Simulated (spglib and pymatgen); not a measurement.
Space group C2 (No. 5); a = 12.073 Å, b = 8.542 Å, c = 10.041 Å, α = γ = 90.00°, β = 118.18°

```
atom  site  symmetry       x       y       z
----  ----  --------  ------  ------  ------
Cd      2a         2  0.0000  0.5502  0.0000
Co      4c         1  0.2469  0.2534  0.7468
Co      2b         2  0.5000  0.9556  0.5000
P       4c         1  0.3102  0.4948  0.0564
P       4c         1  0.1967  0.0032  0.4527
P       4c         1  0.0111  0.2298  0.2307
P       4c         1  0.4958  0.2683  0.2819
O       4c         1  0.0485  0.3677  0.1727
O       4c         1  0.4627  0.1267  0.3420
O       4c         1  0.2106  0.5824  0.0769
O       4c         1  0.2014  0.4209  0.5685
O       4c         1  0.1344  0.1237  0.3138
O       4c         1  0.3697  0.3701  0.1944
O       4c         1  0.0769  0.1161  0.9080
O       4c         1  0.4151  0.3801  0.5789
O       4c         1  0.0507  0.2591  0.6688
O       4c         1  0.0574  0.7497  0.1806
O       4c         1  0.2263  0.9204  0.0923
O       4c         1  0.2305  0.0808  0.5986
```

Primitive lattice vectors (Å):
```
 6.0367  -4.2710   0.0000
 6.0367   4.2710   0.0000
-4.7425   0.0000   8.8509
```

Question: Compute the reciprocal basis b1, b2, b3 (a_i·b_j = 2π δ_ij).

Answer: rows in 1/Å:
```
 0.5204  -0.7356   0.2788
 0.5204   0.7356   0.2788
 0.0000   0.0000   0.7099
```

Zone volume 0.5435 Å⁻³.

Question: How many irreducible k-points remain of a Γ-centred 8×8×6 mesh, with time reversal?

Answer: 114 of 384.

The structure is the DFT-relaxed one (GGA, GGA+U or r2SCAN) of Materials Project entry mp-1227073. Worked out with spglib and pymatgen to 0.01 Å.
